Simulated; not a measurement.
# What CuSn2 (built on the sites of a database entry of Zr2Cu) distorts into

Aim: this structure of CuSn2 (built on the sites of a database entry of Zr2Cu) is to be tested for unstable modes, and one is followed downhill.

Calculated with an electronic-structure code; DFT PBEsol, scalar-relativistic, plane waves, PAW.

The structure was built from a prototype and need not be the compound's stable phase.

## 1. Starting point

The structure is tetragonal, space group I4/mmm (No. 139). Conventional cell: a = 3.143 Å, b = 3.143 Å, c = 12.683 Å, α = 90.00°, β = 90.00°, γ = 90.00°. Nearest to Sn lie 4 Cu at 2.84 Å and 4 Sn at 3.14 Å. Nearest to Cu lie 8 Sn at 2.84 Å and 4 Cu at 3.14 Å. Farther neighbours are not listed.

## 2. Phonons on a q mesh

The cell comes from relaxations at this level that are not shown. Stability and thermal properties need the whole zone. Linear response on a 2×2×2 q mesh gives force constants as far as a supercell of that size would.

File input.yaml:

```yaml
crystal:
  lattice:
    - [-1.5714583675, 1.5714583675, 6.341300319]
    - [1.5714583675, -1.5714583675, 6.341300319]
    - [1.5714583675, 1.5714583675, -6.341300319]
  atoms:
    - { symbol: Sn, position: [0.3611679159, 0.3611679159, 0.0] }
    - { symbol: Sn, position: [0.6388320841, 0.6388320841, 0.0] }
    - { symbol: Cu, position: [0.0, 0.0, 0.0] }
kpoints:
  mp_grid: { grid: [16, 16, 16] }
hamiltonian:
  xc: pbesol
scf:
  occupations: { method: methfessel_paxton, width: 0.15 }
output:
  eigenvalues: true
phonons:
  method: dfpt
  qmesh: [2, 2, 2]
  temperatures: { t_max: 1000, t_step: 50 }
  qpath:
    path:
      - [[0.0, 0.0, 0.0], [0.0, 0.0, 0.5], [0.25, 0.25, 0.25], [0.0, 0.5, 0.0], [0.0, 0.0, 0.0], [0.5, 0.5, -0.5], [0.26535285, 0.73464715, -0.26535285]]
      - [[-0.26535285, 0.26535285, 0.26535285], [0.0, 0.0, 0.0]]
      - [[0.0, 0.0, 0.5], [-0.03070571, 0.03070571, 0.5]]
      - [[0.5, 0.5, -0.03070571], [0.5, 0.5, -0.5]]
    npoints: 10
```

Run with:

```bash
dft run input.yaml --threads 8 --pin off --max-ram 14336MiB --backend cpu --events-out ev --progress --plain --runs-dir out
```

Numbers of over 12 decimals in the logs are rounded to 6 here.

Output:

```text
Engine: dft, aarch64-unknown-linux-gnu
Pseudopotentials: kind: paw
Pseudopotential: Sn, paw, valence charge 14, recommended cutoff 420 eV (normal), Sn.paw
Pseudopotential: Cu, paw, valence charge 19, recommended cutoff 420 eV (normal), Cu.paw
Functional definition: PBEsol
  exchange = pbesol_x
  correlation = pbesol_c
Crystal: 3 atoms, lattice volume = 62.639 Å³
Basis set: ecut = 420 eV, 1241 PW (Γ), exchange–correlation on 90×90×90 points (8 copies of the dense FFT grid, shifted against one another)
Bands: 29, of which v1, the nominal top of the filled ones, is band 24 counted from 1 (23 counted from 0)
Symmetry: 16 space group operations
k-points: 349 of 4096
Non-local potential: Sn, projectors of the file, l = 0: 2, l = 1: 2, l = 2: 2, l = 3: 2
Non-local potential: Cu, projectors of the file, l = 0: 3, l = 1: 2, l = 2: 3, l = 3: 1
PAW form: soft (Blöchl's): semilocal exchange-correlation on the pseudo side does not see the compensation charge
PAW frozen core: Sn, regenerated for the run's functional, and the local potential with it (the file was generated under x = pbe(κ = 0.804, μ = 0.219515), c = pbe(β = 0.066725))
PAW frozen core: Cu, regenerated for the run's functional, and the local potential with it (the file was generated under x = pbe(κ = 0.804, μ = 0.219515), c = pbe(β = 0.066725))
PAW one-centre angular grid: Sn, 590 points (default); XC on 64 Gauss nodes
PAW one-centre angular grid: Cu, 590 points (default); XC on 64 Gauss nodes
Initial density: superposition of atomic densities (neutral atoms: chi_scale 0, normalization atom), corrected by the library's trained network
Initial wavefunctions: pseudopotential atomic-orbital guess
Functional: x = pbesol(κ = 0.804, μ = 0.123457), c = pbesol(β = 0.046)
SCF iter   1: F=—  HF=-18488.099699 eV  |F-HF|=—  |Δ(HF+E_count)|=         —  Δρ=1.10e-2  dr2=5.34e-2  ethr=1.77e-3  ⟨swp⟩=6.0  Hψ=42067  notcnv=0
preconditioner: auto → Kerker (q_TF=auto, 2.601 Å⁻¹)  [metal: Δε(μ)=0.001 eV  Ē_g=16.965 eV  σ=0.150 eV  W_gap=0.01  n_scr=20 (ndim 8)  ℏωp=29.3 eV  f_vac=0.000  D(μ)=1.18/eV (n_scr^D=2)]
SCF iter   2: F=—  HF=-18488.090906 eV  |F-HF|=—  |Δ(HF+E_count)|=   8.79e-3  S|Δr|=    0.00e0  Δρ=1.50e-3  dr2=2.21e-3  ethr=1.14e-4  ⟨swp⟩=2.0  Hψ=15524  notcnv=0
SCF iter   3: F=—  HF=-18488.090266 eV  |F-HF|=—  |Δ(HF+E_count)|=   6.40e-4  S|Δr|=    0.00e0  Δρ=1.34e-3  dr2=1.77e-3  ethr=4.69e-6  ⟨swp⟩=2.6  Hψ=16502  notcnv=0
SCF iter   4: F=—  HF=-18488.089944 eV  |F-HF|=—  |Δ(HF+E_count)|=   3.22e-4  S|Δr|=    0.00e0  Δρ=2.21e-4  dr2=1.63e-4  ethr=3.77e-6  ⟨swp⟩=1.3  Hψ=9974  notcnv=0
SCF iter   5: F=—  HF=-18488.089942 eV  |F-HF|=—  |Δ(HF+E_count)|=   2.10e-6  S|Δr|=    0.00e0  Δρ=8.53e-5  dr2=2.58e-5  ethr=3.47e-7  ⟨swp⟩=2.0  Hψ=11661  notcnv=0
SCF iter   6: F=—  HF=-18488.089931 eV  |F-HF|=—  |Δ(HF+E_count)|=   1.05e-5  S|Δr|=    0.00e0  Δρ=2.98e-5  dr2=1.97e-6  ethr=5.48e-8  ⟨swp⟩=2.0  Hψ=11205  notcnv=0
SCF iter   7: F=—  HF=-18488.089926 eV  |F-HF|=—  |Δ(HF+E_count)|=   5.63e-6  S|Δr|=    0.00e0  Δρ=9.90e-6  dr2=4.69e-8  ethr=4.20e-9  ⟨swp⟩=2.0  Hψ=12386  notcnv=0
SCF iter   8: F=—  HF=-18488.089926 eV  |F-HF|=—  |Δ(HF+E_count)|=   5.55e-9  S|Δr|=    0.00e0  Δρ=2.32e-6  dr2=3.67e-9  ethr=9.98e-11  ⟨swp⟩=2.3  Hψ=15967  notcnv=0
SCF iter   9: F=—  HF=-18488.089926 eV  |F-HF|=—  |Δ(HF+E_count)|=  3.60e-10  S|Δr|=    0.00e0  Δρ=3.74e-7  dr2=1.65e-10  ethr=7.82e-12  ⟨swp⟩=2.3  Hψ=13447  notcnv=0
SCF iter  10: F=—  HF=-18488.089926 eV  |F-HF|=—  |Δ(HF+E_count)|=  3.64e-11  S|Δr|=    0.00e0  Δρ=1.15e-7  dr2=1.10e-11  ethr=1.00e-12  ⟨swp⟩=2.4  Hψ=16284  notcnv=0
SCF iter  11: F=-18488.089926 eV  HF=-18488.089926 eV  |F-HF|=0.00e0  |Δ(HF+E_count)|=  3.64e-12  S|Δr|=    0.00e0  Δρ=4.27e-8  dr2=1.10e-12  ethr=1.00e-12  ⟨swp⟩=8.8  Hψ=50171  notcnv=0
SCF 1 converged in 11 iterations: F = -18488.089926 eV  dr2 = 1.10e-12
  greatest PAW one-centre occupation: 1.000 electrons in one spin orbital (limit 2), on the Cu atom at site 2 (counted from 0), in its partial waves of l = 0
phonons: the bands overlap, so this run is a metal and interpolates without the dipole-dipole term. If the crystal is really an insulator or semiconductor, its LO-TO splitting is missing
NSCF: frozen V_eff on 349 k-points
WARN: eigensolver did not converge (k=1): 1 band(s) unlocked after 20 sweeps at ethr=1.69e-12 eV (storage-precision floor; scheduled 1.00e-12 eV) (lowest unlocked band 28, counted from 0; max residual 1.84e-5 eV among the unlocked bands, 1.84e-5 eV over every band; other slots of this pass that fall short are told together in one closing line; warning suppressed until the next SCF loop or pass starts)
WARN: eigensolver did not converge in 8 slots of this pass, the one above among them; of largest residual over every band (k=2): 1 band(s) unlocked (lowest unlocked band 28, counted from 0; max residual 3.27e-4 eV among the unlocked bands, 3.27e-4 eV over every band); of lowest unlocked band (k=1): band 28
NSCF: frozen V_eff on 621 k-points
DFPT response loops at q = (0, 0, 0) (fractional): preconditioner auto → Kerker (q_TF=auto, 2.601 Å⁻¹) (partly filled bands, converged f_vac=0.000); β = 1.00, the filter's whole step (`scf.mixing.beta` (0.50) is not read by the response loops under this deck's `scf.mixing.preconditioner`; to damp them name `kerker` or `kerker_dos`, under which they read `scf.mixing.beta`, and type it under 1.00, their step now; both keys bind the ground state too); Broyden in place of MSR1
NSCF: frozen V_eff on 2196 k-points
DFPT response loops at q = (0, 0, -0.5) (fractional): mixed as the last ones told, above
NSCF: frozen V_eff on 2196 k-points
DFPT response loops at q = (0, -0.5, 0) (fractional): mixed as the last ones told, above
NSCF: frozen V_eff on 1242 k-points
DFPT response loops at q = (-0.5, -0.5, -0.5) (fractional): mixed as the last ones told, above
SCF converged after 11 iterations
Stability not checked: this state was not tested for a lower state beside it, because cold or Methfessel-Paxton smearing, or corrected tetrahedra, fill the levels in a way that the test cannot read (fill_not_monotonic; see scf.lower_state_search)
Free energy (F): -18488.089926 eV
Harris-Foulkes:  -18488.089926 eV  (|F-HF|=0.00e0)
Internal energy: -18488.090279 eV  (E = F + TS)
E sigma→0 (E₀):  -18488.090014 eV
Entropy (-TS):   0.000353 eV (0.118 meV/atom)
Fermi energy:    12.673911 eV
--- Per-component energies (eV) ---
  E_band       = -554.468079
  E_kinetic    = 675.152305
  E_local      = -7107.204612  (includes V_loc(G=0)·N_el)
  E_nonlocal   = 333.848008
  E_hartree    = 3508.170938
  E_xc         = -848.294992
  E_vxc        = -310.051666  (∫ρ·V_xc dr)
  E_paw        = -9758.355218  (= ΣΔE_a)
  E_vpaw       = -1162.554219  (= ΣTr[D̂ρ^β])
  E_aug_tail   = 0.000247  (compensation charges beyond the density's cutoff)
  E_ewald      = -5292.182837
  E_core_change = 0.775882  (= ΣΔE_core)
  E_smearing   = 0.000353  (= −TS)
  E_closure    = -0.000000  (closes the sum)
  Σ components = -18488.089926   (vs F -18488.089926, Δ=0.00e0)
--- Band table (eV; the first three rows and the last of 349) ---
  k-point 0: bands = [... 20 lower, 9.5382, 9.7162, 15.9413, 17.2192, 17.2192, 17.8669, 17.8669, 19.4967, ... 1 higher]
  k-point 1: bands = [... 20 lower, 9.5470, 9.6902, 15.8148, 16.5018, 16.5793, 17.0331, 17.4037, 19.7525, ... 1 higher]
  k-point 2: bands = [... 20 lower, 9.5718, 9.6150, 15.0889, 15.2961, 15.3442, 15.6631, 17.2165, 20.0888, ... 1 higher]
  k-point 348: bands = [... 20 lower, 9.7162, 10.5171, 11.5891, 16.3654, 16.3654, 19.6194, 19.6194, 20.4922, ... 1 higher]
--- Phonons (Γ-DFPT): 4 representative perturbations + reference (Σ response iterations 14) ---
  ASR residual: 4.176e-5 → 0.000e0 eV/Å²; symmetrization residual: 5.573e-6 eV/Å²
  ASR residual per site (eV/Å²): 4.18e-5 4.18e-5 3.32e-5
  Γ frequencies (cm⁻¹): 0.00 0.00 0.00 37.73 37.73 93.34 93.34 111.73 134.51
--- Phonons (arbitrary-q DFPT): 4 irreducible q on the 2×2×2 mesh ---
  q = [0.0000, 0.0000, 0.0000] (star 1, of the zone-centre solve; hermiticity 3.13e-6, symmetrization 1.23e-12): -0.00 0.00 0.00 37.73 37.73 93.34 93.34 111.73 134.51
  q = [0.0000, 0.0000, -0.5000] (star 2, 4 solved perturbations in 3438 linear systems a pass and spin channel, the states on 1098 of 4096 k-point pairs; hermiticity 3.93e-6, symmetrization 3.33e-12): -10.16 18.41 53.33 56.06 113.25 116.95 127.55 141.83 146.00
  q = [0.0000, -0.5000, 0.0000] (star 4, 6 solved perturbations on 1098 of 4096 k-point pairs; hermiticity 4.09e-6, symmetrization 5.05e-13): -32.00 33.07 40.79 62.50 83.35 90.84 117.38 135.21 150.16
  q = [-0.5000, -0.5000, -0.5000] (star 1, 4 solved perturbations in 1940 linear systems a pass and spin channel, the states on 621 of 4096 k-point pairs; hermiticity 6.85e-6, symmetrization 4.98e-12): 17.32 17.32 41.93 41.93 60.85 88.58 88.58 99.56 138.87
  sum rule: each row above includes the acoustic sum rule's correction from the zone centre's row sums; it moved no ω² by more than (0.38 cm⁻¹)²
  mesh force constants: q→R imaginary residual 1.34e-17; ASR residual 4.176e-5 → 0.000e0 eV/Å²; symmetrization residual 3.553e-15 eV/Å²
  interpolated dispersion: 94 rows × 9 modes
  density of states and harmonic sums: on the 20×20×28 q-mesh, interpolated from the force constants of a 2×2×2 supercell (no non-analytic term)
  largest difference from the sums on the solved wave vectors: F 7.89e-2 eV, S 1.22e-4 and C_V 4.35e-5 eV/K
  zero-point energy: 0.044906 eV/cell   skipped modes (ω ≤ 0): 1638, of them read as no rigid motion or as one in doubt: 1635 (6.204e-1 modes/cell left out, lowest -46.92 cm⁻¹)   left out of the sums: 6.90e-2 of the cell's modes: C_V's classical limit lies that fraction below 3 k_B per atom; for a crystal, a wire or a layer, F and S can be off by more, and a phonons.interpolated_qmesh denser along its periods is the remedy for the sampling
```

The job ended after 9.6 min (8 threads of Arm Neoverse V2, shared host; peak memory 5.3 GiB).

Numbers from this step:

```
volume per atom                                         : 20.88 Å³
gap on the k-mesh                                       : 0 eV
sum-rule residual before enforcement                    : 4.18e-5 eV/Å²
lowest frequency on the path                            : -46.84 cm⁻¹
point group                                             : 4/mmm
highest frequency on the path or at a solved wavevector : 150.2 cm⁻¹
highest optical mode at the zone centre (no LO-TO term) : 134.5 cm⁻¹
lowest optical zone-centre mode                         : 37.73 cm⁻¹
lowest mode on the q mesh (acoustic modes at Γ apart)   : -32 cm⁻¹
```

Frequencies (cm⁻¹) solved at each irreducible wavevector; negative means imaginary. Frequencies by wavevector, by row:

| q in reciprocal lattice units | star | mode 1 | mode 2 | mode 3 | mode 4 | mode 5 | mode 6 | mode 7 | mode 8 | mode 9 |
| --- | --- | --- | --- | --- | --- | --- | --- | --- | --- | --- |
| 0 0 0 | 1 | 0 | 0 | 0 | 37.7 | 37.7 | 93.3 | 93.3 | 111.7 | 134.5 |
| 0 0 -0.5 | 2 | -10.2 | 18.4 | 53.3 | 56.1 | 113.2 | 117 | 127.5 | 141.8 | 146 |
| 0 -0.5 0 | 4 | -32 | 33.1 | 40.8 | 62.5 | 83.3 | 90.8 | 117.4 | 135.2 | 150.2 |
| -0.5 -0.5 -0.5 | 1 | 17.3 | 17.3 | 41.9 | 41.9 | 60.9 | 88.6 | 88.6 | 99.6 | 138.9 |

Interpolated from a 2×2×2 q mesh, rough between the solved points. Phonon branches along the path, in cm⁻¹:

| point | branch 1 | branch 2 | branch 3 | branch 4 | branch 5 | branch 6 | branch 7 | branch 8 | branch 9 |
| --- | --- | --- | --- | --- | --- | --- | --- | --- | --- |
| Γ | 0 | 0 | 0 | 38 | 38 | 93 | 93 | 112 | 134 |
| halfway | 31 | 37 | 44 | 70 | 96 | 101 | 113 | 118 | 132 |
| X | -10 | 18 | 53 | 56 | 113 | 117 | 128 | 142 | 146 |
| halfway | -7 | 16 | 53 | 56 | 113 | 118 | 126 | 143 | 146 |
| P | 10 | 10 | 53 | 56 | 113 | 122 | 122 | 144 | 144 |
| halfway | -45 | 55 | 64 | 77 | 91 | 96 | 121 | 141 | 141 |
| N | -32 | 33 | 41 | 62 | 83 | 91 | 117 | 135 | 150 |
| halfway | 27 | 34 | 40 | 50 | 80 | 91 | 96 | 121 | 137 |
| Γ | 0 | 0 | 0 | 38 | 38 | 93 | 93 | 112 | 134 |
| halfway | 12 | 12 | 40 | 40 | 40 | 91 | 91 | 107 | 137 |
| M | 17 | 17 | 42 | 42 | 61 | 89 | 89 | 100 | 139 |
| halfway | 23 | 40 | 42 | 44 | 90 | 94 | 98 | 111 | 136 |
| S | -32 | 32 | 41 | 59 | 89 | 91 | 115 | 135 | 150 |
| jump to S0 | -32 | 32 | 41 | 59 | 89 | 91 | 115 | 135 | 150 |
| halfway | 28 | 38 | 39 | 46 | 80 | 91 | 98 | 123 | 138 |
| Γ | 0 | 0 | 0 | 38 | 38 | 93 | 93 | 112 | 134 |
| jump to X | -10 | 18 | 53 | 56 | 113 | 117 | 128 | 142 | 146 |
| halfway | -11 | 19 | 53 | 56 | 113 | 117 | 128 | 142 | 146 |
| R | -13 | 20 | 54 | 58 | 112 | 116 | 128 | 141 | 146 |
| jump to G′ | -13 | 20 | 54 | 58 | 112 | 116 | 128 | 141 | 146 |
| halfway | 37 | 43 | 46 | 82 | 87 | 91 | 114 | 116 | 133 |
| M | 17 | 17 | 42 | 42 | 61 | 89 | 89 | 100 | 139 |

The phonon branches as a text plot (rows in cm⁻¹; labels by their first letter):

```
    146 |         *************              *****     **
    138 |**      ***  ******** ************** *** ********    ***
    130 |  *********  ***     *              *   *     *******
    121 |     ** ** **      *  ***          *     ***      *
    113 |****** *  ***** *** **   ***      *******   *****  **
    105 |   *  *  *   ***      *     ** ***             * *  ****
     97 |***  ** *      *       * ***  *   ***    *  **  ***  **
     89 | *  *  *        *********** *****************     ***  *
     80 |  * * * *       ** ** **        *      ***       *** **
     72 |   * *        ***       *       *         *     *   ***
     64 |   **    *   *   ****          *      *    *   *     * *
     56 |  **   ********** *  *  *     *     ** ** *   *****  **
     48 |  * ***        *      ** *   *   ***     * *       **  *
     39 |**  **        *    ***************************   *******
     31 |   * ***           ******   *       *******     *    **
     23 | ***         *         **      * ***      *** **  *    *
     15 | **     * **             **  ****       *
      7 |         *  *             ***      *        *
     -2 |**         *                                **
    -10 |      *  **                                   *  *
    -18 |                     *              *          **
    -26 |       **    *      *                  *
    -34 |              *    *                 **
    -43 |               ****
         Γ         X P      N       Γ  M     S|S     ΓR|G       M
```

Symmetry leaves 4 wavevectors to solve. The lowest mode among them, the acoustic zeros apart, lies at q = (0, -0.5, 0) and is imaginary, 32.0i cm⁻¹, so the energy falls along it. Between them the interpolated path dips to 47i cm⁻¹.

## 3. The mode frozen in, largest atomic shift 0 Å

The mode followed lies at q = (0, -0.5, 0) with frequency 32.0i cm⁻¹, the softest among the wavevectors solved. At small amplitude the distorted cell has space group no. 12 by a symmetry search on the positions. The undistorted cell that holds it gives the zero of energy on the same k mesh.

System of this step: CuSn2 (built on the sites of a database entry of Zr2Cu). The structure is tetragonal, space group I4/mmm (No. 139). Conventional cell: a = 3.143 Å, b = 3.143 Å, c = 12.683 Å, α = 90.00°, β = 90.00°, γ = 90.00°. Nearest to Sn lie 4 Cu at 2.84 Å and 4 Sn at 3.14 Å. Nearest to Cu lie 8 Sn at 2.84 Å and 4 Cu at 3.14 Å. Farther neighbours are not listed.

File input.yaml:

```yaml
crystal:
  lattice:
    - [0.0, -3.1429167351, 0.0]
    - [-6.2858334701, 0.0, 0.0]
    - [1.5714583675, -1.5714583675, -6.341300319]
  atoms:
    - { symbol: Sn, position: [0.3611679159, 0.3194160421, 0.2776641683] }
    - { symbol: Sn, position: [0.3611679159, 0.8194160421, 0.2776641683] }
    - { symbol: Sn, position: [0.6388320841, 0.1805839579, 0.7223358317] }
    - { symbol: Sn, position: [0.6388320841, 0.6805839579, 0.7223358317] }
    - { symbol: Cu, position: [0.0, 0.0, 0.0] }
    - { symbol: Cu, position: [0.0, 0.5, 0.0] }
kpoints:
  mp_grid: { grid: [10, 6, 10] }
hamiltonian:
  xc: pbesol
scf:
  occupations: { method: methfessel_paxton, width: 0.15 }
output:
  forces: true
  stress: true
  eigenvalues: true
```

Output:

```text
[...]
Crystal: 6 atoms, lattice volume = 125.278 Å³
Basis set: ecut = 420 eV, 2455 PW (Γ), exchange–correlation on 48×90×90 points (8 copies of the dense FFT grid, shifted against one another)
Bands: 57, of which v1, the nominal top of the filled ones, is band 47 counted from 1 (46 counted from 0)
Symmetry: 8 space group operations
[...]
k-points: 172 of 600
[...]
k-point 0: bands = [... 43 lower, 9.7044, 10.2427, 11.6106, 13.7360, 15.9427, 17.2188, 17.2191, 17.5105, ... 6 higher]
  k-point 1: bands = [... 43 lower, 9.7579, 10.2269, 11.3871, 14.0897, 15.4551, 16.9258, 17.0376, 17.0379, ... 6 higher]
  k-point 2: bands = [... 43 lower, 9.9493, 10.1507, 11.0570, 14.4334, 14.8463, 15.9733, 16.7657, 16.7659, ... 6 higher]
  k-point 171: bands = [... 43 lower, 10.1989, 10.4435, 10.7003, 12.1596, 12.5621, 14.4761, 14.6985, 14.9551, ... 6 higher]
[key lines of the parts left out:]
SCF converged after 8 iterations
Free energy (F): -36976.175350 eV
Fermi energy:    12.666911 eV
P = ⅓ Tr σ = 0.1092 GPa (1.092 kbar)
```

Elapsed: 7.4 s, on 8 threads; peak memory 1.2 GiB.

Numbers from this step:

* pressure: 0.1092 GPa
* energy from the undistorted cell: 0 meV/atom

The run ends at a pressure of 0.11 GPa, with forces up to 0.0073 eV/Å.

## 4. The mode frozen in, largest atomic shift 0.14 Å

The atoms are moved along the unstable eigenvector, the largest shift by 0.14 Å, with the cell fixed.

input.yaml, the sections that differ from step 3:

```yaml
crystal:
  lattice:
    - [0.0, -3.1429167351, 0.0]
    - [-6.2858334701, 0.0, 0.0]
    - [1.5714583675, -1.5714583675, -6.341300319]
  atoms:
    - { symbol: Sn, position: [0.3665355792, 0.3158893396, 0.2669288416] }
    - { symbol: Sn, position: [0.3558002525, 0.8229427445, 0.2883994949] }
    - { symbol: Sn, position: [0.6334644208, 0.1841106604, 0.7330711584] }
    - { symbol: Sn, position: [0.6441997475, 0.6770572555, 0.7116005051] }
    - { symbol: Cu, position: [0.0004317505, -0.022471138, -0.0008635011] }
    - { symbol: Cu, position: [-0.0004317505, 0.522471138, 0.0008635011] }
# kpoints, hamiltonian, scf, output: as in step 3
```

Output:

```text
[...]
Crystal: 6 atoms, lattice volume = 125.278 Å³
Basis set: ecut = 420 eV, 2455 PW (Γ), exchange–correlation on 48×90×90 points (8 copies of the dense FFT grid, shifted against one another)
Bands: 57, of which v1, the nominal top of the filled ones, is band 47 counted from 1 (46 counted from 0)
Symmetry: 4 space group operations
[...]
k-points: 172 of 600
[...]
k-point 0: bands = [... 43 lower, 9.7295, 10.2269, 11.6246, 13.6868, 15.9816, 17.2216, 17.2865, 17.5880, ... 6 higher]
  k-point 1: bands = [... 43 lower, 9.7410, 10.2134, 11.3909, 14.0421, 15.4935, 16.8479, 17.0372, 17.2292, ... 6 higher]
  k-point 2: bands = [... 43 lower, 9.9400, 10.1470, 11.0445, 14.3875, 14.8898, 15.9286, 16.7630, 16.9069, ... 6 higher]
  k-point 171: bands = [... 43 lower, 10.1998, 10.4511, 10.7146, 12.1206, 12.5992, 14.4512, 14.5746, 15.0163, ... 6 higher]
[key lines of the parts left out:]
SCF converged after 8 iterations
Free energy (F): -36976.178966 eV
Fermi energy:    12.664829 eV
P = ⅓ Tr σ = 0.1449 GPa (1.449 kbar)
```

Elapsed: 7.7 s, on 8 threads; peak memory 1.2 GiB; 59 s of CPU time.

Numbers from this step:

```yaml
pressure: 0.1449 GPa
energy_from_the_undistorted_cell: -0.593 meV/atom
```

The energy, extrapolated to zero smearing, is -0.59 meV/atom against the undistorted cell.

The run ends at a pressure of 0.14 GPa, with forces up to 0.037 eV/Å.

(Continued in part 2 of 2.)

[Logs are printed without paths, hosts, clocks, repeated set-up lines and the standing remarks that a program may print on its own settings, such as how far it seeks lower states.]

[Hosts, paths, dates, database ids (printed as entryN), source tags and the programs' standing remarks are cut or masked in the printed files.]
